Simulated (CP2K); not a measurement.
CP2K 2026.2, DFT, PBE, Gaussian and plane waves, DZVP-MOLOPT bases, GTH-PBE potentials: diamond-structure Si, atoms displaced (Si64), 64 atoms. Basis and mesh were picked for this test and aren't claimed converged.

```yaml
cell: 10.86, 10.86, 10.86 Å; 90, 90, 90°
distance_to_the_nearest_atom: 2.25 to 2.37 Å
task: scf
basis: Si=DZVP-MOLOPT-SR-GTH-q4
GLOBAL/RUN_TYPE: ENERGY_FORCE
GLOBAL/PRINT_LEVEL: LOW
QS/METHOD: GPW
QS/EPS_DEFAULT: 1e-12
MGRID/CUTOFF: 280 Ry
MGRID/REL_CUTOFF: 50 Ry
SCF/SCF_GUESS: ATOMIC
SCF/EPS_SCF: 1e-06
SCF/MAX_SCF: 25
SCF/OT/MINIMIZER: DIIS
SCF/OT/PRECONDITIONER: FULL_SINGLE_INVERSE
SCF/OUTER_SCF/MAX_SCF: 12
SCF/OUTER_SCF/EPS_SCF: 1e-06
GLOBAL/PREFERRED_DIAG_LIBRARY: ELPA (default)
SCF/OT/ALGORITHM: STRICT (default)
SCF/OT/N_HISTORY_VEC: 7 (default)
MGRID/NGRIDS: 4 (default)
basis_functions: 832
```

It runs on a single node (Intel Xeon 6 (Granite Rapids), 96 cores on 1 socket, 2 hardware threads a core, 3 L3 cache groups, 3 NUMA nodes).

Times are wall-clock medians of two to five runs, from launch to exit, with nothing else on the machine. Unless noted, each process is bound to its own block of adjacent cores. The times hold for this build (conda-forge: MPICH, OpenMP, OpenBLAS, FFTW, ScaLAPACK, ELPA, COSMA, DBCSR on BLAS). Scratch files lie in a memory file system.

The candidates, on 32 cores each, agree within 1.0 meV/atom in energy, 10 meV/Å in forces (largest component):
A. 4 ranks × 8 threads
B. 16 ranks × 2 threads
C. 2 ranks × 16 threads
D. 32 ranks
E. 8 ranks × 4 threads

Q: Pick the fastest of these ways to run it.

A: B and D, at 11 s, level within 8 % or the scatter of repeats. At the other end C takes 1.4× as long.

```tsv
candidate	wall time	repeats	SCF steps (line-search steps included)
B	11 s	3 runs within 1 %	53
D	11 s	2 runs within 2 %	53
E	12 s	3 runs within 1 %	53
A	13 s	3 runs within 1 %	53
C	15 s	2 runs within 1 %	53
```

From the slowest to the fastest: The largest move is in FFTs and plane-wave array work (fft*, pw_*): 3.5 s to 1.5 s.
